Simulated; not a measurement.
**Quick settings and what they miss: Rb2CuSbBr6 (P1, 10 atoms in the cell)**

Self-consistent single point.

```xyz
10
Lattice="0.0000 5.4875 5.4875 5.4875 0.0000 5.4875 5.4875 5.4875 0.0000" Properties=species:S:1:pos:R:3 pbc="T T T"
Rb     8.2823     8.3604     8.2458
Rb     2.6260     2.7304     2.8364
Cu     5.5859     5.4866     5.4821
Sb    -0.0941     0.0293    -0.0421
Br     2.7773     5.4489     5.4400
Br     8.1723     5.4336     5.5385
Br     5.5327     2.8173     5.4165
Br     5.4675     8.0880     5.4744
Br     5.5167     5.5320     2.8367
Br     5.5207     5.4608     8.1590
```

Method of the run: LDA (PW92), default PAW files made with PBE (plane waves).

Base settings: basis.ecutwfc = 420 eV; kpoints.mp_grid.grid = 4 4 4; hamiltonian.xc = lda; hamiltonian.pseudopotentials = {kind: paw} (the program's default PAW files); scf.occupations.method = fermi_dirac; scf.occupations.width = 0.01 eV.

Tight run (finer mesh or higher cutoff; not a proven limit): basis.ecutwfc: 420 eV → 590 eV; kpoints.mp_grid.grid: 4 4 4 → 6 6 6; scf.convergence.dr2_threshold: default (1e-07 eV) → 1e-09 eV. It gave gap on the k-point mesh 0.26 eV; pressure -2.85 GPa; largest force (vector length) 0.815 eV/Å.

Quick runs, as changes from the base:
- A: the base itself
- B: basis.ecutwfc: 420 eV → 210 eV; kpoints.mp_grid.grid: 4 4 4 → 2 2 2; scf.occupations.method: fermi_dirac → methfessel_paxton; scf.occupations.width: 0.01 eV → 0.2 eV
- C: basis.ecutwfc: 420 eV → 335 eV; kpoints.mp_grid.grid: 4 4 4 → 6 6 6; kpoints.mp_grid.shift: default → 0.5 0.5 0.5
- D: basis.ecutwfc: 420 eV → 210 eV; kpoints.mp_grid.shift: default → 0.5 0.5 0.5; scf.convergence.dr2_threshold: default (1e-07 eV) → 0.0001 eV
- E: basis.ecutwfc: 420 eV → 250 eV; kpoints.mp_grid.grid: 4 4 4 → 3 3 3; scf.occupations.method: fermi_dirac → gaussian; scf.occupations.width: 0.01 eV → 0.5 eV; scf.convergence.dr2_threshold: default (1e-07 eV) → 0.001 eV

Energies are extrapolated to zero smearing width, which holds to low order in the width alone.

Dashes: gap of B, E, left out as unsure on this mesh or at this smearing; time of B, D, E, under 30 s.

Gaps are read on each run's own mesh, which may miss the band edges.

The count of work is k-points × plane waves × bands × iterations; it is no time. Core times come from one kind of shared machine and are given to one figure; runs under 30 s give none.

Pressures in the table are the program's without its Pulay estimate, at a fixed set of plane waves; the tight run's value above holds the estimate.

The starting cell comes from a database of computed structures (which also holds hypothetical and non-ambient phases and stackings), without a prior relaxation at this level. Its atoms were displaced at random from the sites of space group no. 225. Spin-orbit coupling is off. Spin polarisation is off, so a magnetic state, if there is one, cannot be reached.

```tsv
run	energy less tight (meV/atom)	pressure less tight (GPa)	largest miss in a force vector (eV/Å)	gap on the mesh less tight (eV)	count of work / tight	core time / tight (rough)
A	1.9	-0.01	0.005	-0.006	0.16	0.1
B	2179.9	-53.47	0.282	–	0.014	–
C	8.7	-0.44	0.005	0.173	0.34	0.4
D	2114.2	-52.99	0.198	0.875	0.038	–
E	465.7	-14.94	0.067	–	0.023	–
```

Among the runs at the tight run's level, the energy misses run from 1.9 to 2179.9 meV/atom.

Left out of this page: 1 run of the series outside the window shown, repeating another row's setting, or not comparable.

Keys are those of the program.
